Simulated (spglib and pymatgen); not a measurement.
YGa$_{6}$ in P4/nbm

Space group P4/nbm, origin choice 1 (No. 125); a = b = 5.9239 Å, c = 7.5135 Å, α = β = γ = 90.00°

```
atom  site  symmetry       x       y       z
----  ----  --------  ------  ------  ------
Y       2c      -42m  0.0000  0.5000  0.0000
Ga      4g       4..  0.0000  0.0000  0.1613
Ga      8m       ..m  0.1855  0.3145  0.3498
```

### Question
How many optical modes are there at Γ, of which symmetry, and which show in IR and Raman spectra?

### Answer
Point group 4/mmm, 14 atoms in the primitive cell, 42 modes. Γ = 3A1g + 2A2g + B1g + 3B2g + 6Eg + 2A1u + 4A2u + 2B1u + B2u + 6Eu. Acoustic: A2u + Eu. IR active: 3A2u + 5Eu. Raman active: 3A1g + B1g + 3B2g + 6Eg. Silent: 2A2g + 2A1u + 2B1u + B2u. (Labels as in phonopy's character tables, standard setting.)

### Question
Can this crystal be polar, piezoelectric or chiral, and how many independent tensor components has it?

### Answer
| Item | Result |
|---|---|
| Point group | 4/mmm |
| Centre of inversion | yes |
| Chiral (Sohncke) group | no |
| Spontaneous polarisation | forbidden |
| Dielectric tensor | 2 independent; non-zero ε11, ε22, ε33 |
| Piezoelectric tensor | all zero |
| Elastic tensor | 6 independent; non-zero C11, C12, C13, C22, C23, C33, C44, C55, C66 |

(Cartesian frame: a along x, b in the xy plane; Voigt indices.)

Structure: Materials Project mp-30681, relaxed with DFT. Worked out with spglib and pymatgen to 0.01 Å.
